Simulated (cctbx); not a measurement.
## What is wrong with this refinement?

Cell a = 4.9280 Å, b = 4.9280 Å, c = 5.0660 Å, α = 90.00°, β = 90.00°, γ = 90.00°; space group P4/mmm (no. 123). The compound is RbPr.

The data are simulated with cctbx, not measured: synchrotron X-rays, λ = 0.6889 Å, to d = 0.65 Å, 80 % of the full sphere, strongest reflection 5000 counts, noise from counting, a 6 % proportional error and a noise floor of 4 counts (s.d.); no absorption, and some extinction, which the refinements don't model.

An anisotropic refinement with weights 1/σ² prints:

```text
Rint 0.051, 171 unique reflections to 0.65 A
cycle     R1     wR2    GooF  max shift (A)
   1  0.0218  0.0549   1.851   0.00000
   2  0.0172  0.0384   1.293   0.00000
final R1 0.0172 wR2 0.0384 GooF 1.293  parameters 4  data/parameter 42.8
atom        x        y        z      Ueq    occ   su(xyz)  su(Uiso or U11)
Pr1    0.50000  0.50000  0.50000   0.0054  1.000  0.00000  0.0001
Rb1    0.00000  0.00000  0.00000   0.0075  1.000  0.00000  0.0002
difference map: max 0.81 min -2.08 rms 0.21
Q1    0.0000  0.5000  0.2523    4    0.81  2.77 A from Pr1
Q2    0.5000  0.5000  0.2097    2    0.58  1.47 A from Pr1
Q3    0.1266  0.3928  0.5000    8    0.48  1.91 A from Pr1
Q4    0.2556  0.2556  0.5000    4    0.43  1.70 A from Pr1
Q5    0.3924  0.5000  0.0000    4    0.40  2.59 A from Pr1
Q6    0.1769  0.3438  0.2563   16    0.39  2.16 A from Pr1
```

**Question.** Can this result stand? If not, what is the likely fault?

Mend it. The fault: anomalous dispersion left out. Against the right model at the same level, R1 goes from 0.0148 to 0.0172 and GooF from 1.10 to 1.29. No atom is wrong: without f′ and f″ the atoms near an edge get the wrong scattering power, which U and the scale absorb. The signs are weak, and the output alone doesn't single this fault out.

The compound is RbPr. The right model at the same level gives:

```text
Rint 0.051, 171 unique reflections to 0.65 A
cycle     R1     wR2    GooF  max shift (A)
   1  0.0165  0.0387   1.303   0.00000
   2  0.0148  0.0325   1.096   0.00000
final R1 0.0148 wR2 0.0325 GooF 1.096  parameters 4  data/parameter 42.8
atom        x        y        z      Ueq    occ   su(xyz)  su(Uiso or U11)
Pr1    0.50000  0.50000  0.50000   0.0053  1.000  0.00000  0.0001
Rb1    0.00000  0.00000  0.00000   0.0065  1.000  0.00000  0.0001
difference map: max 0.80 min -1.29 rms 0.18
Q1    0.0000  0.5000  0.2526    4    0.80  2.76 A from Pr1
Q2    0.5000  0.5000  0.2119    2    0.57  1.46 A from Pr1
Q3    0.1274  0.3921  0.5000    8    0.49  1.91 A from Pr1
Q4    0.2575  0.2575  0.5000    4    0.43  1.69 A from Pr1
Q5    0.3919  0.5000  0.0000    4    0.41  2.59 A from Pr1
Q6    0.4077  0.4077  0.2506    8    0.38  1.42 A from Pr1
```

The model is made up (kin elements in a known structure type, no relaxation), so it says nothing on whether the phase exists.

Wall times of the underlying runs (cctbx, RbPr), all on 1 thread of Arm Neoverse V2, shared host:

| run | wall time |
| --- | --- |
| refinement | 0.44 s |
| refinement (altered settings) | 0.42 s |

[Middle refinement cycles are left out of these outputs.]

[Logs are printed without paths, hosts, clocks, repeated set-up lines and the standing remarks that a program may print on its own settings, such as how far it seeks lower states.]
